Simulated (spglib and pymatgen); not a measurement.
```cif
data_Ag4Bi4Cl24K8
_chemical_formula_sum 'K8 Ag4 Bi4 Cl24'
_space_group_name_H-M_alt 'Fm-3m'
_space_group_IT_number 225
_space_group_name_Hall '-F 4 2 3'
_cell_length_a 10.83159
_cell_length_b 10.83159
_cell_length_c 10.83159
_cell_angle_alpha 90.000
_cell_angle_beta 90.000
_cell_angle_gamma 90.000
loop_
_atom_site_label
_atom_site_type_symbol
_atom_site_symmetry_multiplicity
_atom_site_Wyckoff_symbol
_atom_site_fract_x
_atom_site_fract_y
_atom_site_fract_z
_atom_site_occupancy
K1 K 8 c 0.25000 0.25000 0.25000 1
Ag1 Ag 4 b 0.50000 0.50000 0.50000 1
Bi1 Bi 4 a 0.00000 0.00000 0.00000 1
Cl1 Cl 24 e 0.00000 0.00000 0.25046 1
```

Describe the stacking of atomic layers parallel to (001) and the surface mesh of an ideal cut.

Surface mesh 7.659 Å × 7.659 Å, angle 90.0°, area 58.66 Å². The stacking repeats (up to a lateral shift) every 5.416 Å. Layers (atoms within 0.1 Å grouped), per mesh:

| layer | height (Å) | atoms | formal charge | gap to next (Å) |
|---|---|---|---|---|
| 1 | 0.00 | Ag Bi Cl4 | 0 | 2.71 |
| 2 | 2.71 | Cl2 K2 | 0 | 2.71 |

With formal charges K +1, Ag +1, Bi +3, Cl -1: every layer is neutral, Tasker type I (non-polar).

Structure: Materials Project mp-1110920, relaxed with DFT. Analysis: spglib and pymatgen, 0.01 Å.
